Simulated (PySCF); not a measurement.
Gas-phase reaction: 4 B + 6 HF → 3 BH2F + BF3

Method: PySCF energies plus ideal-gas RRHO corrections (1 bar). † marks an energy on the PBE0/def2-TZVP geometry and frequencies; other levels use their own. MP2 freezes the core. 6-31G* has spherical d functions here. Open shells (unrestricted): B (multiplicity 2); the rest are closed-shell singlets. Spin-orbit splitting is ignored; it lowers the true energy and changes the entropy of B. B3LYP is the form with VWN-RPA correlation. BH2F: computed as isolated molecules; such fragments, hydroxides, amides, oligomers or adducts are transient or little studied in the gas. MP2 isn't extrapolated to the basis-set limit.

```tsv
level	ΔH°(298 K), kJ
B3LYP/6-31G*	(withheld)
BLYP/def2-TZVP†	-2777
HF/def2-TZVP†	(withheld)
MP2/def2-TZVPP†	-2766
PBE/def2-TZVP†	(withheld)
LDA/def2-TZVP†	-3104
ωB97M-V/def2-TZVP†	-2822
ωB97X-V/def2-TZVP†	(withheld)
```

Task: Some entries are withheld; supply them.

Result: 
- B3LYP/6-31G*, ΔH°(298 K), kJ: -3114
- HF/def2-TZVP†, ΔH°(298 K), kJ: -2530
- PBE/def2-TZVP†, ΔH°(298 K), kJ: -2839
- ωB97X-V/def2-TZVP†, ΔH°(298 K), kJ: -2821
